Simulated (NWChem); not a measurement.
A series in which one site is exchanged, each optimised at PBE0/def2-SVP with NWChem, gas phase unless a solvent is named. All stand in one matching conformer (torsions within 35°), which need not be the lowest. This build's default masses of Se (78.918 u) and Br (79.917 u) are each other's, which moves their modes by up to 0.6 %. Some are not confirmed as minima by frequencies. def2 effective core potentials on Cd; no spin-orbit coupling.

A: C[S][Cd][SH] (CH₄CdS₂; site = Cd)
B: C[S][Be][SH] (CH4BeS2; site = Be)
C: CS[Se]S (CH₄S₂Se; site = Se)
D: [Zn]([SH])[S]C (CH4S2Zn; site = Zn)

```tsv
quantity	A	B	C	D
dipole (D), PBE0/def2-SVP	1.68	(withheld)	0.85	1.63
orbital gap (eV), PBE0/def2-SVP	5.46	(withheld)	5.61	5.96
vertical ionisation energy, ΔSCF, PBE/def2-SVP (eV)	8.34	(withheld)	8.57	8.44
vertical ionisation energy, ΔSCF, CAM-B3LYP/def2-SVP (eV)	8.75	(withheld)	9.01	8.92
static polarisability, CAM-B3LYP/def2-SVPD (bohr³)	91.6	(withheld)	87.3	82.5
```

Problem. Some entries are withheld; supply them.

Solution. 
- dipole (D), PBE0/def2-SVP, B: 1.91
- orbital gap (eV), PBE0/def2-SVP, B: 6.52
- vertical ionisation energy, ΔSCF, PBE/def2-SVP (eV), B: 9.03
- vertical ionisation energy, ΔSCF, CAM-B3LYP/def2-SVP (eV), B: 9.42
- static polarisability, CAM-B3LYP/def2-SVPD (bohr³), B: 71.8
